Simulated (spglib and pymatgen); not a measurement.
# CaMoF$_{6}$: a form to analyse

Space group R-3, hexagonal axes (No. 148); a = b = 5.6054 Å, c = 14.8630 Å, α = β = 90.00°, γ = 120.00°

| atom | site | symmetry | x | y | z |
|---|---|---|---|---|---|
| Ca | 3b | -3. | 0.0000 | 0.0000 | 0.5000 |
| Mo | 3a | -3. | 0.0000 | 0.0000 | 0.0000 |
| F | 18f | 1 | 0.2488 | 0.3051 | 0.0784 |

Task: Compute the powder pattern for neutron radiation (λ = 1.5401 Å).

Result: Simulated powder pattern, neutron, λ = 1.5401 Å (kinematic, ideal powder, no thermal factors, coherent scattering alone; the 30 strongest lines at most, above 1 %, up to 2θ = 90°):

| 2θ (°) | d (Å) | I/Imax (%) | hkl |
|---|---|---|---|
| 19.21 | 4.615 | 11 | (1 0 -1 1) |
| 21.84 | 4.064 | 93 | (0 1 -1 2) |
| 36.22 | 2.477 | 16 | (0006) |
| 36.80 | 2.439 | 100 | (1 1 -2 3)+(2 -1 -1 3) |
| 38.99 | 2.307 | 4.4 | (2 0 -2 2) |
| 44.54 | 2.032 | 59 | (0 2 -2 4) |
| 49.02 | 1.856 | 75 | (1 1 -2 6)+(2 -1 -1 6) |
| 50.03 | 1.821 | 26 | (3 -1 -2 1)+(2 1 -3 1) |
| 51.23 | 1.781 | 23 | (1 2 -3 2)+(3 -2 -1 2) |
| 55.82 | 1.645 | 15 | (2 1 -3 4)+(3 -1 -2 4) |
| 56.83 | 1.618 | 32 | (3 0 -3 0) |
| 59.10 | 1.561 | 27 | (1 2 -3 5)+(3 -2 -1 5) |
| 62.93 | 1.475 | 35 | (2 0 -2 8) |
| 65.53 | 1.423 | 38 | (2 -1 -1 9)+(1 1 -2 9) |
| 65.62 | 1.421 | 11 | (1 0 -1 10) |
| 66.67 | 1.401 | 3.5 | (2 2 -4 0) |
| 67.38 | 1.388 | 16 | (3 -1 -2 7)+(2 1 -3 7) |
| 69.65 | 1.348 | 8.0 | (4 -2 -2 3)+(2 2 -4 3) |
| 70.10 | 1.341 | 38 | (4 -3 -1 1)+(1 3 -4 1) |
| 71.08 | 1.325 | 42 | (3 1 -4 2)+(4 -1 -3 2) |
| 72.29 | 1.305 | 8.4 | (3 -2 -1 8)+(1 2 -3 8) |
| 76.88 | 1.239 | 18 | (0 0 0 12) |
| 77.79 | 1.226 | 28 | (3 1 -4 5)+(4 -1 -3 5) |
| 78.30 | 1.220 | 10 | (4 -2 -2 6)+(2 2 -4 6) |
| 79.08 | 1.210 | 6.9 | (4 0 -4 1) |
| 80.02 | 1.198 | 11 | (0 4 -4 2) |
| 83.63 | 1.155 | 20 | (3 -1 -2 10)+(2 1 -3 10) |
| 85.26 | 1.137 | 29 | (4 -3 -1 7)+(1 3 -4 7) |
| 85.64 | 1.133 | 3.8 | (1 1 -2 12)+(2 -1 -1 12) |
| 88.72 | 1.101 | 10 | (2 3 -5 2)+(5 -3 -2 2) |

Structure: Materials Project mp-1401355, relaxed with DFT. (spglib and pymatgen; tolerance 0.01 Å.)
